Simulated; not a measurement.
Conformers of CH2BNO2 (SMILES O=C=NBO), B3LYP-D3(BJ)/def2-TZVP minima from an xTB search, which can miss the lowest.
Conformer 1 (charge 0, multiplicity 1):
| atom | x (Å) | y (Å) | z (Å) |
|---|---|---|---|
| O | 2.8703 | -0.3745 | 0.3419 |
| C | 1.7284 | -0.1500 | 0.3092 |
| N | 0.5710 | 0.1720 | 0.2664 |
| B | -0.7883 | -0.2908 | 0.3008 |
| O | -1.8111 | 0.5855 | 0.2032 |
| H | -1.0427 | -1.4459 | 0.4152 |
| H | -1.5275 | 1.5036 | 0.1131 |
Conformer 2 (charge 0, multiplicity 1):
```xyz
7

O      2.825    -0.843     0.091
C      1.802    -0.289     0.031
N      0.797     0.361    -0.039
B     -0.625     0.457    -0.049
O     -1.354    -0.681     0.073
H     -1.141     1.524    -0.164
H     -2.304    -0.528     0.057
```

Frozen-core correlation. MP2 and its Hartree–Fock in cc-pVQZ are density fitted.

Codes used: unnamed code (Gaussian basis) for Hartree–Fock, density functionals and correlated methods.

The energy of conformer 2 above conformer 1 is E(conformer 2) − E(conformer 1). Total energies (hartree):

```tsv
level	conformer 2	conformer 1
HF/cc-pVTZ	-268.0966742	-268.0983892
MP2/cc-pVTZ	-268.9993572	-269.0011209
HF/cc-pVQZ	-268.1165300	-268.1182239
MP2/cc-pVQZ	-269.0852798	-269.0869460
CCSD(T)/cc-pVTZ	-269.0434276	-269.0452602
```

Q: Work out the energy of conformer 2 above conformer 1 at the basis-set limit: extrapolate the MP2 correlation part as X⁻³, take Hartree–Fock from the larger set, and add the CCSD(T) − MP2 difference of cc-pVTZ.

A: 
1. Differences (1 hartree = 627.509 kcal/mol): HF/cc-pVTZ 1.076; MP2/cc-pVTZ 1.107; HF/cc-pVQZ 1.063; MP2/cc-pVQZ 1.046; CCSD(T)/cc-pVTZ 1.150.
2. Correlation parts, MP2 less HF: 0.031 in cc-pVTZ (X = 3), -0.017 in cc-pVQZ (X = 4).
3. Limit (4³·(-0.017) − 3³·(0.031))/(4³ − 3³) = -0.052; with HF/cc-pVQZ it gives 1.011.
4. CCSD(T) less MP2 in cc-pVTZ: 0.043.
Result: 1.05 kcal/mol, against 1.11 at MP2/cc-pVTZ. It is an estimate of this method's limit, not of the exact value.

The program is a quantum-chemistry and plane-wave code.
